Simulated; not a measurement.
DFT, PBE, plane waves, the program's default PAW files: TePb, atoms displaced (from the phase in space group 62, mp-685022) (Te4Pb4), 8 atoms. Basis and mesh were picked for this test and aren't claimed converged.

| Property | Value |
|---|---|
| cell | 8.50, 4.65, 7.07 Å; 90, 90, 90° |
| distance to the nearest atom | 3.01 to 3.07 Å |
| task | single point |
| k mesh | 2×4×4 |
| hamiltonian.xc | pbe |
| kind of files | paw |
| scf.occupations.method | fermi_dirac |
| scf.occupations.width | 0.05 eV |
| output.forces | true |
| binding of workers (--pin) | off |
| k-point pools (--kpoint-pools) | 1 |
| memory maximum (--max-ram) | 8GiB |
| accuracy | medium (default) |
| basis.precision | auto (default) |
| basis.xc_grid | 2 (default) |
| scf.eigensolver.kind | auto (default) |
| scf.mixing.algorithm | auto (default) |
| scf.mixing.preconditioner | auto (default) |
| scf.convergence.dr2_threshold | 2.79284e-07 (default) |
| scf.lower_state_search | light (default) |
| k-points after symmetry | 20 |
| bands at the start | 68 |
| electrons | 120 |
| plane waves at Γ | 5461 |
| cutoff (eV) | 420 |
| FFT grid | 60×32×48 |
| symmetry operations | 1 |

One run each. The counts of a restarted run leave out the earlier run.

All on 4 threads. Base settings, kept where nothing else is said: earlier_run = none (default) (scf.initial_density.chi_scale, scf.initial_density.normalization, checkpoint.read, checkpoint.density_extrapolation, kpoints.initial_grid not set). The settings tried:
- scf.initial_density.chi_scale = 0.1
- checkpoint.read = first.ck, earlier_run = first_atom_moved_ang=0.3 orbitals_saved=false
- checkpoint.read = first.ck, earlier_run = first_atom_moved_ang=0.1 orbitals_saved=false
- the base settings
- checkpoint.read = first.ck, earlier_run = first_atom_moved_ang=0.03 orbitals_saved=false
- checkpoint.read = first.ck, earlier_run = first_atom_moved_ang=0 orbitals_saved=false scf.convergence.dr2_threshold=0.001
- scf.initial_density.chi_scale = 0, scf.initial_density.normalization = cell
- checkpoint.read = first.ck, earlier_run = first_atom_moved_ang=0 orbitals_saved=true scf.convergence.dr2_threshold=0.001
- kpoints.initial_grid = auto
- checkpoint.read = first.ck, earlier_run = first_atom_moved_ang=0 orbitals_saved=false hamiltonian.xc=lda
- checkpoint.read = first.ck, earlier_run = first_atom_moved_ang=0.1 orbitals_saved=false, checkpoint.density_extrapolation = none
- checkpoint.read = first.ck, earlier_run = first_atom_moved_ang=0.03 orbitals_saved=true, checkpoint.density_extrapolation = none
- checkpoint.read = first.ck, earlier_run = first_atom_moved_ang=0.1 orbitals_saved=false, checkpoint.density_extrapolation = follow_atoms
- checkpoint.read = first.ck, earlier_run = first_atom_moved_ang=0 orbitals_saved=false kpoints.mp_grid.grid=1×2×2

### Question
Which settings need the fewest SCF iterations (all cycles of the run, searches included), which the most, and do any fail to converge?

### Answer
Fewest SCF iterations (all cycles of the run, searches included), with those close behind: checkpoint.read = first.ck, earlier_run = first_atom_moved_ang=0 orbitals_saved=true scf.convergence.dr2_threshold=0.001 (2); checkpoint.read = first.ck, earlier_run = first_atom_moved_ang=0 orbitals_saved=false scf.convergence.dr2_threshold=0.001 (3). Most among those that reach the base run's result: kpoints.initial_grid = auto (16). All converged.

```
setting                                                                                                                                   SCF iterations (all cycles of the run, searches included)  applications of H to a band        end
----------------------------------------------------------------------------------------------------------------------------------------  ---------------------------------------------------------  ---------------------------  ---------
checkpoint.read = first.ck, earlier_run = first_atom_moved_ang=0 orbitals_saved=true scf.convergence.dr2_threshold=0.001                                                                          2                        11353  converged
checkpoint.read = first.ck, earlier_run = first_atom_moved_ang=0 orbitals_saved=false scf.convergence.dr2_threshold=0.001                                                                         3                        21252  converged
checkpoint.read = first.ck, earlier_run = first_atom_moved_ang=0.03 orbitals_saved=false                                                                                                          6                        22190  converged
the base settings                                                                                                                                                                                 7                        22264  converged
checkpoint.read = first.ck, earlier_run = first_atom_moved_ang=0.1 orbitals_saved=false                                                                                                           7                        23835  converged
checkpoint.read = first.ck, earlier_run = first_atom_moved_ang=0.1 orbitals_saved=false, checkpoint.density_extrapolation = follow_atoms                                                          7                        23835  converged
checkpoint.read = first.ck, earlier_run = first_atom_moved_ang=0 orbitals_saved=false hamiltonian.xc=lda                                                                                          7                        24994  converged
checkpoint.read = first.ck, earlier_run = first_atom_moved_ang=0.3 orbitals_saved=false                                                                                                           8                        25583  converged
checkpoint.read = first.ck, earlier_run = first_atom_moved_ang=0 orbitals_saved=false kpoints.mp_grid.grid=1×2×2                                                                                  8                        23673  converged
scf.initial_density.chi_scale = 0.1                                                                                                                                                               9                        28897  converged
scf.initial_density.chi_scale = 0, scf.initial_density.normalization = cell                                                                                                                       9                        27940  converged
checkpoint.read = first.ck, earlier_run = first_atom_moved_ang=0.03 orbitals_saved=true, checkpoint.density_extrapolation = none                                                                  9                        30362  converged
checkpoint.read = first.ck, earlier_run = first_atom_moved_ang=0.1 orbitals_saved=false, checkpoint.density_extrapolation = none                                                                 10                        40684  converged
kpoints.initial_grid = auto                                                                                                                                                                      16                        30537  converged
```

Keys are those of the program.
